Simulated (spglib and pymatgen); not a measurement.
# NdSbPd in P6₃/mmc

Space group P6₃/mmc (No. 194); a = b = 4.585 Å, c = 8.052 Å, α = β = 90.00°, γ = 120.00°

```
atom  site  symmetry       x       y       z
----  ----  --------  ------  ------  ------
Nd      2a      -3m.  0.0000  0.0000  0.0000
Sb      2d      -6m2  0.6667  0.3333  0.2500
Pd      2c      -6m2  0.3333  0.6667  0.2500
```

All Nd atoms are moved by 0.15 Å along [100], the rest is kept.

**Question.** What space group results, and how do the sites split?

**Answer.** Orthorhombic, point group mm2 (order 4, from 24), Pearson symbol oS12. (No energy is implied.) Sites in one of the equivalent settings:

Space group Ama2 (No. 40); a = 8.052 Å, b = 7.942 Å, c = 4.585 Å, α = β = γ = 90.00°

| atom | site | symmetry | x | y | z |
|---|---|---|---|---|---|
| Nd | 4a | ..2 | 0.0000 | 0.0000 | 0.0327 |
| Sb | 4b | m.. | 0.2500 | 0.3333 | 0.0000 |
| Pd | 4b | m.. | 0.2500 | 0.1667 | 0.5000 |

The structure is the DFT-relaxed one (GGA, GGA+U or r2SCAN) of Materials Project entry mp-1018815. Worked out with spglib and pymatgen to 0.01 Å.
